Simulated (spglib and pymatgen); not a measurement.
```cif
data_Ba12Si16
_chemical_formula_sum 'Ba12 Si16'
_space_group_name_H-M_alt 'P42/mnm'
_space_group_IT_number 136
_space_group_name_Hall '-P 4n 2n'
_cell_length_a 8.60647
_cell_length_b 8.60647
_cell_length_c 11.96686
_cell_angle_alpha 90.000
_cell_angle_beta 90.000
_cell_angle_gamma 90.000
loop_
_atom_site_label
_atom_site_type_symbol
_atom_site_symmetry_multiplicity
_atom_site_Wyckoff_symbol
_atom_site_fract_x
_atom_site_fract_y
_atom_site_fract_z
_atom_site_occupancy
Ba1 Ba 4 d 0.00000 0.50000 0.25000 1
Ba2 Ba 4 e 0.00000 0.00000 0.16990 1
Ba3 Ba 4 f 0.33598 0.33598 0.00000 1
Si1 Si 8 j 0.20073 0.20073 0.35583 1
Si2 Si 8 i 0.10231 0.70135 0.00000 1
```

**Question.** Which lines does a powder of this crystal give with Ag Kα radiation (λ = 0.560885 Å)?

**Answer.** Simulated powder pattern, Ag Kα, λ = 0.560885 Å (kinematic, ideal powder, no thermal factors, no anomalous dispersion; the 30 strongest lines at most, above 1 %, up to 2θ = 30°):

```tsv
2θ (°)	I/Imax (%)	hkl
7.47	21	(200)
7.54	14	(112)
8.36	12	(210)
8.78	21	(211)
8.89	42	(103)
9.21	100	(202)
9.64	16	(113)
9.94	36	(212)
10.58	50	(220)
10.76	11	(004)
10.91	14	(221)
11.54	45	(301)
11.62	28	(213)
11.87	28	(222)
11.99	21	(114)
13.31	13	(223)
13.64	21	(214)
15.74	15	(323)
15.92	29	(402)
16.01	33	(314)
16.76	27	(420)
17.02	23	(116)
17.55	12	(305)
20.08	15	(316)
20.44	25	(433)+(503)
22.75	20	(336)
24.40	11	(622)
24.71	14	(318)
25.14	15	(516)
27.73	11	(642)
```

Structure: Materials Project mp-1619, relaxed with DFT. Worked out with spglib and pymatgen to 0.01 Å.
